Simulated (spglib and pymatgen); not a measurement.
# Ca(NiGe)2: one structure

Space group I4/mmm (No. 139); a = b = 4.053 Å, c = 9.977 Å, α = β = γ = 90.00°

```
atom  site  symmetry       x       y       z
----  ----  --------  ------  ------  ------
Ca      2a     4/mmm  0.0000  0.0000  0.0000
Ni      4d      -4m2  0.0000  0.5000  0.2500
Ge      4e       4mm  0.0000  0.0000  0.3680
```

**Question.** Which reflections appear in the electron diffraction pattern down [111]?

**Answer.** one of each Friedel pair, out to 0.81 1/Å (kinematic intensities, thin crystal, no double diffraction; above 0.5 % of the strongest):

```csv
hkl,g (1/Å),d (Å),I (%)
1 0 -1,0.266,3.755,3.1
0 1 -1,0.266,3.755,3.1
1 -1 0,0.349,2.866,20
1 1 -2,0.402,2.485,83
2 0 -2,0.533,1.877,11
0 2 -2,0.533,1.877,11
2 -1 -1,0.561,1.783,1.8
1 -2 1,0.561,1.783,1.8
2 1 -3,0.628,1.591,33
1 2 -3,0.628,1.591,33
2 -2 0,0.698,1.433,100
3 0 -3,0.799,1.252,19
0 3 -3,0.799,1.252,19
2 2 -4,0.805,1.242,1.8
3 -1 -2,0.806,1.241,21
1 -3 2,0.806,1.241,21
```

Coordinates from mp-2949 of the Materials Project (computed, not measured). (spglib and pymatgen; tolerance 0.01 Å.)
